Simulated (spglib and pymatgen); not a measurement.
**DySnPt in P-62m**

Space group P-62m (No. 189); a = 7.467 Å, b = 7.467 Å, c = 4.012 Å, α = 90.00°, β = 90.00°, γ = 120.00°

```json
[
 {"atom": "Dy", "site": "3g", "symmetry": "m2m", "x": "0.4057", "y": "0.4057", "z": "0.5000"},
 {"atom": "Sn", "site": "3f", "symmetry": "m2m", "x": "0.0000", "y": "0.2588", "z": "0.0000"},
 {"atom": "Pt", "site": "2c", "symmetry": "-6..", "x": "0.3333", "y": "0.6667", "z": "0.0000"},
 {"atom": "Pt", "site": "1b", "symmetry": "-62m", "x": "0.0000", "y": "0.0000", "z": "0.5000"}
]
```

### Question
Decompose the zone-centre vibrations into irreducible representations and say which are IR or Raman active.

### Answer
Point group -6m2, 9 atoms in the primitive cell, 27 modes. Γ = 2A1' + 2A2' + 7E' + A1'' + 4A2'' + 2E''. Acoustic: E' + A2''. IR active: 6E' + 3A2''. Raman active: 2A1' + 6E' + 2E''. Silent: 2A2' + A1''. (Labels as in phonopy's character tables, standard setting.)

Structure: Materials Project mp-1078760, relaxed with DFT. (spglib and pymatgen; tolerance 0.01 Å.)
